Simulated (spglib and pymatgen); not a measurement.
## Na(VSe2)2 in Pm

Space group Pm (No. 6); a = 6.1423 Å, b = 3.5709 Å, c = 7.8050 Å, α = 90.00°, β = 111.60°, γ = 90.00°

| atom | site | symmetry | x | y | z |
|---|---|---|---|---|---|
| Na | 1b | m | 0.6508 | 0.5000 | 0.4955 |
| V | 1a | m | 0.9781 | 0.0000 | 0.0065 |
| V | 1b | m | 0.5306 | 0.5000 | 0.9935 |
| Se | 1a | m | 0.5656 | 0.0000 | 0.7792 |
| Se | 1b | m | 0.0851 | 0.5000 | 0.8140 |
| Se | 1a | m | 0.4203 | 0.0000 | 0.1857 |
| Se | 1b | m | 0.9345 | 0.5000 | 0.2209 |

### Question
Do the factor-group analysis of the Γ-point phonons.

### Answer
Point group m, 7 atoms in the primitive cell, 21 modes. Γ = 14A' + 7A''. Acoustic: 2A' + A''. IR active: 12A' + 6A''. Raman active: 12A' + 6A''. Silent: none. (Labels as in phonopy's character tables, standard setting.)

Coordinates from mp-1221454 of the Materials Project (computed, not measured). By spglib and pymatgen, symprec 0.01 Å.
